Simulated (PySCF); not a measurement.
Gas-phase reaction: 2 MoF₆ + H₂O₂ → 2 MoOF₄ + 2 F + 2 HF

Computed with PySCF (xtb for GFN2) and rigid-rotor harmonic-oscillator thermochemistry at 1 bar. † marks an energy on the PBE0/def2-TZVP geometry and frequencies; other levels use their own. MP2 freezes the core. Open shells (unrestricted): F (multiplicity 2); the rest are closed-shell singlets. GFN2 has no spin-polarisation term. Spin-orbit splitting is ignored; it lowers the true energy and changes the entropy of F. Mo: scalar-relativistic def2 core potential, no spin-orbit coupling. MP2 isn't extrapolated to the basis-set limit. Warning, point group unlike the PBE0 one: H₂O₂ (GFN2-xTB).

LDA/def2-TZVP† gives ΔH°(298 K) = 612 kJ.

**Question.** What do GFN2-xTB, MP2/def2-SVP†, PBE0/def2-TZVP give?

**Answer.** GFN2-xTB: 929 kJ; MP2/def2-SVP†: 146 kJ; PBE0/def2-TZVP: 299 kJ. For scale, ΔH°(298 K) is 612 kJ at this level, 312 kJ at ωB97M-V/def2-TZVP†, and runs from -66 to 929 kJ over the 17 levels computed.
